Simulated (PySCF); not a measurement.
Gas-phase reaction: GeH3 + HF → GeH3F + H

Computed with PySCF and rigid-rotor harmonic-oscillator thermochemistry at 1 bar. † marks an energy on the PBE0/def2-TZVP geometry and frequencies; other levels use their own. Open shells (unrestricted): GeH3 (multiplicity 2), H (multiplicity 2); the rest are closed-shell singlets. B3LYP is the form with VWN-RPA correlation. Ge: all electrons, no relativistic terms. GeH3: computed as isolated molecules; such fragments, hydroxides, amides, oligomers or adducts are transient or little studied in the gas.

PBE0/def2-TZVP gives ΔH°(298 K) = 31 kJ.

**Question.** What do PBE0/def2-QZVP†, M06-2X/def2-TZVP†, B3LYP/def2-TZVP† give?

**Answer.** PBE0/def2-QZVP†: 37 kJ; M06-2X/def2-TZVP†: 24 kJ; B3LYP/def2-TZVP†: 36 kJ. For scale, ΔH°(298 K) is 31 kJ at this level, 28 kJ at ωB97M-V/def2-TZVP†, and runs from -18 to 37 kJ over the 20 levels computed († marks an energy on the PBE0/def2-TZVP geometry).
